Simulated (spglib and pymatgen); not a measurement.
**CeEuB12 in P4/mmm**

```cif
data_B12CeEu
_chemical_formula_sum 'Ce1 Eu1 B12'
_space_group_name_H-M_alt 'P4/mmm'
_space_group_IT_number 123
_space_group_name_Hall '-P 4 2'
_cell_length_a 5.85861
_cell_length_b 5.85861
_cell_length_c 4.13896
_cell_angle_alpha 90.000
_cell_angle_beta 90.000
_cell_angle_gamma 90.000
loop_
_atom_site_label
_atom_site_type_symbol
_atom_site_symmetry_multiplicity
_atom_site_Wyckoff_symbol
_atom_site_fract_x
_atom_site_fract_y
_atom_site_fract_z
_atom_site_occupancy
Ce1 Ce 1 c 0.50000 0.50000 0.00000 1
Eu1 Eu 1 a 0.00000 0.00000 0.00000 1
B1 B 4 i 0.00000 0.50000 0.20035 1
B2 B 8 q 0.14973 0.35017 0.50000 1
```

Q: Describe the stacking of atomic layers parallel to (100) and the surface mesh of an ideal cut.

A: Surface mesh 4.139 Å × 5.859 Å, angle 90.0°, area 24.25 Å². The stacking repeats (up to a lateral shift) every 5.859 Å. Layers (atoms within 0.1 Å grouped), per mesh:

```json
[
 {"layer": "1", "height (Å)": "0.00", "atoms": "B2", "gap to next (Å)": "0.88"},
 {"layer": "2", "height (Å)": "0.88", "atoms": "B2 Ce", "gap to next (Å)": "0.88"},
 {"layer": "3", "height (Å)": "1.76", "atoms": "B2", "gap to next (Å)": "1.17"},
 {"layer": "4", "height (Å)": "2.93", "atoms": "B2", "gap to next (Å)": "0.88"},
 {"layer": "5", "height (Å)": "3.81", "atoms": "B2 Eu", "gap to next (Å)": "0.88"},
 {"layer": "6", "height (Å)": "4.68", "atoms": "B2", "gap to next (Å)": "1.17"}
]
```

Structure: Materials Project mp-1226734, relaxed with DFT. By spglib and pymatgen, symprec 0.01 Å.
